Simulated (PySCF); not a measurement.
Gas-phase reaction: PO + HO2 = HPO3

Computed with PySCF and rigid-rotor harmonic-oscillator thermochemistry at 1 bar. † marks an energy on the PBE0/def2-TZVP geometry and frequencies; other levels use their own. CCSD(T) freezes the core. Open shells (unrestricted): PO (multiplicity 2), HO2 (multiplicity 2); the rest are closed-shell singlets. Spin-orbit splitting is ignored; it lowers the true energy and changes the entropy of PO. B3LYP is the form with VWN-RPA correlation. HPO3: computed as isolated molecules; such fragments, hydroxides, amides, oligomers or adducts are transient or little studied in the gas. CCSD(T) isn't extrapolated to the basis-set limit.

```tsv
level	ΔH°(298 K), kJ
B3LYP/def2-TZVP†	…
BLYP/def2-TZVP†	-608
CCSD(T)/def2-SVP†	…
CCSD(T)/def2-TZVPP†	-666
PBE/def2-SVP	-577
PBE0/def2-QZVP†	…
PBE0/def2-TZVP	-656
```

### Question
Some entries are withheld; supply them.

### Answer

- B3LYP/def2-TZVP†, ΔH°(298 K), kJ: -635
- CCSD(T)/def2-SVP†, ΔH°(298 K), kJ: -567
- PBE0/def2-QZVP†, ΔH°(298 K), kJ: -659
